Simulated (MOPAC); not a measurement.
Input file for MOPAC: PM3 on C5H12 (SMILES CCC(C)C), a point of a torsion scan.

```
PM3 1SCF PRECISE CHARGE=0 THREADS=1
C5H12

C      1.67747323 1     0.83050365 1     0.10461953 1
C      0.70029344 1     0.23199474 1     1.11173264 1
C     -0.61168353 1    -0.35852301 1     0.53488765 1
C     -0.71599908 1    -1.84522586 1     0.87727889 1
C     -0.78176284 1    -0.17285480 1    -0.97186649 1
H      2.55913628 1     1.19153430 1     0.63095087 1
H      2.00040346 1     0.08898799 1    -0.62105340 1
H      1.23712636 1     1.66966736 1    -0.42670731 1
H      0.44861853 1     1.00917535 1     1.83682645 1
H      1.22395039 1    -0.55394479 1     1.65985064 1
H     -1.45253899 1     0.15120671 1     1.01912035 1
H      0.09873298 1    -2.39820629 1     0.41377854 1
H     -1.65662936 1    -2.25668860 1     0.51674110 1
H     -0.66848023 1    -1.99684037 1     1.95353247 1
H     -0.00472269 1    -0.69687113 1    -1.52198291 1
H     -0.75755399 1     0.87823974 1    -1.24579932 1
H     -1.74389666 1    -0.57767297 1    -1.27995199 1
```

It printed:

```
*******************************************************************************
 **                                                                           **
 **                              MOPAC v23.2.5                                **
 **                                                                           **
 *******************************************************************************
 ** MOPAC's Digital Object Identifier: https://doi.org/10.5281/zenodo.6511958 **
 **                                                                           **
 ** Please cite the open-source release paper for use of this MOPAC version:  **
 ** J. E. Moussa and J. J. P. Stewart (2026)                                  **
 ** MOPAC: An open-source semiempirical molecular orbital program             **
 ** J. Open Source Softw., 11(119), 8025, https://doi.org/10.21105/joss.08025 **
 *******************************************************************************

                              PM3 CALCULATION RESULTS

 *******************************************************************************
 *  PM3        - The PM3 Hamiltonian to be used
 *
 *
 *
 *                 CHARGE ON SYSTEM = 0
 *
 *
 *
 *  PRECISE    - TIGHTER CRITERIA TO BE USED
 *  1SCF       - DO 1 SCF AND THEN STOP
 *  THREADS=1  - MULTI-THREADING NOT USED
 *  T=         - A TIME OF 172800.0 SECONDS REQUESTED
 *  DUMP=N     - RESTART FILE WRITTEN EVERY 7200.0 SECONDS REQUESTED
 *******************************************************************************
PM3 1SCF PRECISE CHARGE=0 THREADS=1
 C5H12

   ATOM   CHEMICAL          X               Y               Z
  NUMBER   SYMBOL      (ANGSTROMS)     (ANGSTROMS)     (ANGSTROMS)

     1       C          1.67747323  *   0.83050365  *   0.10461953  *
     2       C          0.70029344  *   0.23199474  *   1.11173264  *
     3       C         -0.61168353  *  -0.35852301  *   0.53488765  *
     4       C         -0.71599908  *  -1.84522586  *   0.87727889  *
     5       C         -0.78176284  *  -0.17285480  *  -0.97186649  *
     6       H          2.55913628  *   1.19153430  *   0.63095087  *
     7       H          2.00040346  *   0.08898799  *  -0.62105340  *
     8       H          1.23712636  *   1.66966736  *  -0.42670731  *
     9       H          0.44861853  *   1.00917535  *   1.83682645  *
    10       H          1.22395039  *  -0.55394479  *   1.65985064  *
    11       H         -1.45253899  *   0.15120671  *   1.01912035  *
    12       H          0.09873298  *  -2.39820629  *   0.41377854  *
    13       H         -1.65662936  *  -2.25668860  *   0.51674110  *
    14       H         -0.66848023  *  -1.99684037  *   1.95353247  *
    15       H         -0.00472269  *  -0.69687113  *  -1.52198291  *
    16       H         -0.75755399  *   0.87823974  *  -1.24579932  *
    17       H         -1.74389666  *  -0.57767297  *  -1.27995199  *



          CARTESIAN COORDINATES

    NO.       ATOM           X           Y           Z

     1         C          1.6775      0.8305      0.1046
     2         C          0.7003      0.2320      1.1117
     3         C         -0.6117     -0.3585      0.5349
     4         C         -0.7160     -1.8452      0.8773
     5         C         -0.7818     -0.1729     -0.9719
     6         H          2.5591      1.1915      0.6310
     7         H          2.0004      0.0890     -0.6211
     8         H          1.2371      1.6697     -0.4267
     9         H          0.4486      1.0092      1.8368
    10         H          1.2240     -0.5539      1.6599
    11         H         -1.4525      0.1512      1.0191
    12         H          0.0987     -2.3982      0.4138
    13         H         -1.6566     -2.2567      0.5167
    14         H         -0.6685     -1.9968      1.9535
    15         H         -0.0047     -0.6969     -1.5220
    16         H         -0.7576      0.8782     -1.2458
    17         H         -1.7439     -0.5777     -1.2800

  H: (PM3): J. J. P. STEWART, J. COMP. CHEM. 10, 209 (1989).
  C: (PM3): J. J. P. STEWART, J. COMP. CHEM. 10, 209 (1989).

           Empirical Formula: C5 H12  =    17 atoms



      MOLECULAR POINT GROUP   :   C1


      RHF CALCULATION, NO. OF DOUBLY OCCUPIED LEVELS = 16


 -------------------------------------------------------------------------------
 PM3 1SCF PRECISE CHARGE=0 THREADS=1
 C5H12



     1SCF WAS SPECIFIED, SO BFGS WAS NOT USED
     SCF FIELD WAS ACHIEVED


                              PM3 CALCULATION
                                                       MOPAC v23.2.5 Linux




          FINAL HEAT OF FORMATION =        -29.50538 KCAL/MOL =    -123.45051 KJ/MOL


          COSMO AREA              =        131.02 SQUARE ANGSTROMS
          COSMO VOLUME            =        122.60 CUBIC ANGSTROMS

          IONIZATION POTENTIAL    =         11.218978 EV
          HOMO LUMO ENERGIES (EV) =        -11.219  3.483
          NO. OF FILLED LEVELS    =         16
          MOLECULAR WEIGHT        =         72.1498         POINT GROUP:  C1

          MOLECULAR DIMENSIONS (Angstroms)

            Atom       Atom       Distance
            H    13    H     6     5.44757
            H    16    H    14     3.95908
            H     9    H     7     2.80872


          SCF CALCULATIONS        =          1





   ATOM   CHEMICAL          X               Y               Z
  NUMBER   SYMBOL      (ANGSTROMS)     (ANGSTROMS)     (ANGSTROMS)

     1       C          1.67747323  *   0.83050365  *   0.10461953  *
     2       C          0.70029344  *   0.23199474  *   1.11173264  *
     3       C         -0.61168353  *  -0.35852301  *   0.53488765  *
     4       C         -0.71599908  *  -1.84522586  *   0.87727889  *
     5       C         -0.78176284  *  -0.17285480  *  -0.97186649  *
     6       H          2.55913628  *   1.19153430  *   0.63095087  *
     7       H          2.00040346  *   0.08898799  *  -0.62105340  *
     8       H          1.23712636  *   1.66966736  *  -0.42670731  *
     9       H          0.44861853  *   1.00917535  *   1.83682645  *
    10       H          1.22395039  *  -0.55394479  *   1.65985064  *
    11       H         -1.45253899  *   0.15120671  *   1.01912035  *
    12       H          0.09873298  *  -2.39820629  *   0.41377854  *
    13       H         -1.65662936  *  -2.25668860  *   0.51674110  *
    14       H         -0.66848023  *  -1.99684037  *   1.95353247  *
    15       H         -0.00472269  *  -0.69687113  *  -1.52198291  *
    16       H         -0.75755399  *   0.87823974  *  -1.24579932  *
    17       H         -1.74389666  *  -0.57767297  *  -1.27995199  *

                             CARTESIAN COORDINATES

   1    C        1.677473230     0.830503650     0.104619530
   2    C        0.700293440     0.231994740     1.111732640
   3    C       -0.611683530    -0.358523010     0.534887650
   4    C       -0.715999080    -1.845225860     0.877278890
   5    C       -0.781762840    -0.172854800    -0.971866490
   6    H        2.559136280     1.191534300     0.630950870
   7    H        2.000403460     0.088987990    -0.621053400
   8    H        1.237126360     1.669667360    -0.426707310
   9    H        0.448618530     1.009175350     1.836826450
  10    H        1.223950390    -0.553944790     1.659850640
  11    H       -1.452538990     0.151206710     1.019120350
  12    H        0.098732980    -2.398206290     0.413778540
  13    H       -1.656629360    -2.256688600     0.516741100
  14    H       -0.668480230    -1.996840370     1.953532470
  15    H       -0.004722690    -0.696871130    -1.521982910
  16    H       -0.757553990     0.878239740    -1.245799320
  17    H       -1.743896660    -0.577672970    -1.279951990


           Empirical Formula: C5 H12  =    17 atoms



      MOLECULAR POINT GROUP   :   C1


                  EIGENVALUES
 -39.31127 -31.03262 -27.37040 -23.52613 -19.14079 -16.65622 -15.64904 -15.03390
 -14.14291 -13.55281 -13.08115 -12.95674 -12.56379 -12.00603 -11.80410 -11.21898
   3.48310   3.72806   3.85208   3.93549   4.13721   4.28783   4.32531   4.48502
   4.53635   4.61309   4.66236   4.73557   4.78011   5.20636   5.23953   5.32249


              NET ATOMIC CHARGES AND DIPOLE CONTRIBUTIONS

  ATOM NO.   TYPE          CHARGE      No. of ELECS.   s-Pop       p-Pop
    1          C          -0.109194        4.1092     1.13652     2.97268
    2          C          -0.096963        4.0970     1.16304     2.93392
    3          C          -0.077706        4.0777     1.17824     2.89947
    4          C          -0.112517        4.1125     1.14192     2.97059
    5          C          -0.111095        4.1111     1.13916     2.97193
    6          H           0.035646        0.9644     0.96435
    7          H           0.040975        0.9590     0.95902
    8          H           0.040611        0.9594     0.95939
    9          H           0.043830        0.9562     0.95617
   10          H           0.049557        0.9504     0.95044
   11          H           0.054548        0.9455     0.94545
   12          H           0.040855        0.9591     0.95914
   13          H           0.039171        0.9608     0.96083
   14          H           0.038946        0.9611     0.96105
   15          H           0.043224        0.9568     0.95678
   16          H           0.042320        0.9577     0.95768
   17          H           0.037792        0.9622     0.96221
 DIPOLE           X         Y         Z       TOTAL
 POINT-CHG.     0.016     0.007    -0.034     0.038
 HYBRID        -0.006    -0.025     0.028     0.038
 SUM            0.010    -0.018    -0.006     0.022


          ATOMIC ORBITAL ELECTRON POPULATIONS

     Atom    s        px        py        pz
    1  C   1.13652   0.98192   1.00000   0.99076
    2  C   1.16304   0.95407   0.99950   0.98035
    3  C   1.17824   0.97371   0.96231   0.96346
    4  C   1.14192   1.00918   0.95705   1.00436
    5  C   1.13916   1.00852   1.00909   0.95432
    6  H   0.96435
    7  H   0.95902
    8  H   0.95939
    9  H   0.95617
   10  H   0.95044
   11  H   0.94545
   12  H   0.95914
   13  H   0.96083
   14  H   0.96105
   15  H   0.95678
   16  H   0.95768
   17  H   0.96221

 **********************
 *                    *
 * JOB ENDED NORMALLY *
 *                    *
 **********************




 == MOPAC DONE ==
```

The run finished.

Cost: very roughly 0.020 core-seconds.
